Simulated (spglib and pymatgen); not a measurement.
The cell below is in an arbitrary setting: basis, origin, orientation and order of atoms are not standard.

```yaml
crystal:
  lattice:
    - [-2.07689, -10.25292, -7.30997]
    - [3.76752, -3.88569, 7.30997]
    - [-5.41856, -3.18362, -7.30997]
  atoms:
    - { symbol: Cu, position: [0.92199, 0.61586, 0.57331] }
    - { symbol: Ge, position: [0.54429, 0.60986, 0.14961] }
    - { symbol: Ge, position: [0.68719, 0.01826, 0.43601] }
    - { symbol: Ge, position: [0.29969, 0.62186, 0.99701] }
    - { symbol: Ge, position: [0.15679, 0.21346, 0.71061] }
    - { symbol: Ho, position: [0.32739, 0.98006, 0.98331] }
    - { symbol: Ho, position: [0.51659, 0.25166, 0.16331] }
    - { symbol: O, position: [0.66629, 0.18386, 0.40931] }
    - { symbol: O, position: [0.85909, 0.45546, 0.67011] }
    - { symbol: O, position: [0.17769, 0.04786, 0.73731] }
    - { symbol: O, position: [0.47059, 0.07536, 0.28051] }
    - { symbol: O, position: [0.21189, 0.98396, 0.35691] }
    - { symbol: O, position: [0.32709, 0.63556, 0.79871] }
    - { symbol: O, position: [0.98489, 0.77626, 0.47651] }
    - { symbol: O, position: [0.75759, 0.71356, 0.44621] }
    - { symbol: O, position: [0.63209, 0.24776, 0.78971] }
    - { symbol: O, position: [0.08639, 0.51816, 0.70041] }
    - { symbol: O, position: [0.37339, 0.15636, 0.86611] }
    - { symbol: O, position: [0.51689, 0.59616, 0.34791] }
```

**Question.** Find the space group, the conventional cell and the occupied Wyckoff positions.

**Answer.** Triclinic, point group -1, Pearson symbol aP19; the primitive cell holds 19 atoms. Sites, in one of the equivalent choices of origin:

Space group P-1 (No. 2); a = 4.9927 Å, b = 7.2596 Å, c = 7.9845 Å, α = 66.40°, β = 86.94°, γ = 76.85°

| atom | site | symmetry | x | y | z |
|---|---|---|---|---|---|
| Ho | 2i | 1 | 0.0458 | 0.7696 | 0.4512 |
| Cu | 1a | -1 | 0.0000 | 0.0000 | 0.0000 |
| Ge | 2i | 1 | 0.4603 | 0.1676 | 0.2255 |
| Ge | 2i | 1 | 0.5823 | 0.6163 | 0.2046 |
| O | 2i | 1 | 0.2248 | 0.0667 | 0.3892 |
| O | 2i | 1 | 0.2057 | 0.4248 | 0.6108 |
| O | 2i | 1 | 0.5845 | 0.3420 | 0.2946 |
| O | 2i | 1 | 0.2680 | 0.3123 | 0.0123 |
| O | 2i | 1 | 0.2572 | 0.7767 | 0.1943 |
| O | 2i | 1 | 0.2477 | 0.0081 | 0.7963 |

Structure: Materials Project mp-16056, relaxed with DFT. (spglib and pymatgen; tolerance 0.01 Å.)
